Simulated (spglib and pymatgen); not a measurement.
Nd₂FeGe₄ in Amm2

```cif
data_Fe2Ge8Nd4
_chemical_formula_sum 'Nd4 Fe2 Ge8'
_space_group_name_H-M_alt 'Amm2'
_space_group_IT_number 38
_space_group_name_Hall 'A 2 -2'
_cell_length_a 4.25974
_cell_length_b 4.31707
_cell_length_c 16.12829
_cell_angle_alpha 90.000
_cell_angle_beta 90.000
_cell_angle_gamma 90.000
loop_
_atom_site_label
_atom_site_type_symbol
_atom_site_symmetry_multiplicity
_atom_site_Wyckoff_symbol
_atom_site_fract_x
_atom_site_fract_y
_atom_site_fract_z
_atom_site_occupancy
Nd1 Nd 2 a 0.00000 0.00000 0.89623 1
Nd2 Nd 2 b 0.50000 0.50000 0.60154 1
Fe1 Fe 2 a 0.00000 0.00000 0.69547 1
Ge1 Ge 2 a 0.00000 0.00000 0.54947 1
Ge2 Ge 2 b 0.50000 0.50000 0.94640 1
Ge3 Ge 2 a 0.00000 0.00000 0.25435 1
Ge4 Ge 2 b 0.50000 0.50000 0.25154 1
```

**Question.** Describe the stacking of atomic layers parallel to (010) and the surface mesh of an ideal cut.

**Answer.** Surface mesh 4.260 Å × 16.128 Å, angle 90.0°, area 68.70 Å². The stacking repeats (up to a lateral shift) every 2.159 Å. Layers (atoms within 0.1 Å grouped), per mesh:

```tsv
layer	height (Å)	atoms	gap to next (Å)
1	0.00	Fe Ge4 Nd2	2.16
```

Structure: Materials Project mp-1220434, relaxed with DFT. (spglib and pymatgen; tolerance 0.01 Å.)
